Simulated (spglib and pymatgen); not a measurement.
```cif
data_F18Fe3Mn3Na3
_chemical_formula_sum 'Na3 Mn3 Fe3 F18'
_space_group_name_H-M_alt 'P321'
_space_group_IT_number 150
_space_group_name_Hall 'P 3 2"'
_cell_length_a 9.18800
_cell_length_b 9.18800
_cell_length_c 5.10299
_cell_angle_alpha 90.000
_cell_angle_beta 90.000
_cell_angle_gamma 120.000
loop_
_atom_site_label
_atom_site_type_symbol
_atom_site_symmetry_multiplicity
_atom_site_Wyckoff_symbol
_atom_site_fract_x
_atom_site_fract_y
_atom_site_fract_z
_atom_site_occupancy
Na1 Na 3 e 0.00000 0.62611 0.00000 1
Mn1 Mn 3 f 0.70248 0.70248 0.50000 1
Fe1 Fe 2 d 0.33333 0.66667 0.49984 1
Fe2 Fe 1 a 0.00000 0.00000 0.00000 1
F1 F 6 g 0.13087 0.53569 0.28659 1
F2 F 6 g 0.10435 0.20153 0.22120 1
F3 F 6 g 0.45869 0.23129 0.28907 1
```

Task: Describe the stacking of atomic layers parallel to (001) and the surface mesh of an ideal cut.

Result: Surface mesh 9.188 Å × 9.188 Å, angle 120.0°, area 73.11 Å². The stacking repeats (up to a lateral shift) every 5.103 Å. Layers (atoms within 0.1 Å grouped), per mesh:

| layer | height (Å) | atoms | formal charge | gap to next (Å) |
|---|---|---|---|---|
| 1 | 0.00 | F3 | -3 | 0.34 |
| 2 | 0.34 | F6 | -6 | 1.08 |
| 3 | 1.42 | Fe2 Mn3 | +12 | 1.08 |
| 4 | 2.51 | F6 | -6 | 0.34 |
| 5 | 2.85 | F3 | -3 | 1.13 |
| 6 | 3.97 | Fe Na3 | +6 | 1.13 |

With formal charges Na +1, Mn +2, Fe +3, F -1: the layers are charged, but a repeat unit that starts at layer 2 has no dipole, Tasker type II (non-polar for that cut).

Coordinates from mp-1209999 of the Materials Project (computed, not measured). By spglib and pymatgen, symprec 0.01 Å.
